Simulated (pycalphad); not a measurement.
Computed with pycalphad from the COST 507 light-alloy database (1999), at 1 atm. No gas phase is included, though pure Mg would boil below 1650 K. These are 1990s assessments: newer ones move some temperatures and phases. The system is extrapolated from its subsystems; higher-order compounds may be missing. Diffusion is slow at the low end, where real alloys seldom reach equilibrium.

Molar enthalpy of Al-3.25Mg-7.68Cr (at.%) in equilibrium (SER reference):

```
T (K)  H (kJ/mol)                     phases
-----  ----------  -------------------------
1650        50.19                     liquid
1550        46.93                     liquid
1450        43.69                     liquid
1350        40.46                     liquid
1300        38.85                     liquid
1250        37.24                     liquid
1150        25.31           liquid + AL11CR2
1050        20.53           liquid + AL11CR2
950         16.16           AL13CR2 + liquid
850          9.49     AL13CR2 + fcc + liquid
800          7.38              AL13CR2 + fcc
750          5.86              AL13CR2 + fcc
650          2.93              AL13CR2 + fcc
550          0.07  AL13CR2 + fcc + ALMG_BETA
450         -2.80  AL13CR2 + fcc + ALMG_BETA
350         -5.46  AL13CR2 + fcc + ALMG_BETA
```

Cooling from 1250 K to 800 K, across the freezing range, releases 29.9 kJ/mol, or 1040 J/g. The slope is 32 J/(mol K) in the liquid and 30 J/(mol K) just below the solidus, where it includes any heat of precipitation. Liquidus 1247 K, solidus 823 K. Changes were sought between steps of 50 K, so a narrower field can be missed.

Database names, with the compositions (at.%) that they take in these runs: AL11CR2: Al 85 Cr 15; AL13CR2: Al 87 Cr 13; ALMG_BETA: Al 61 Mg 39.
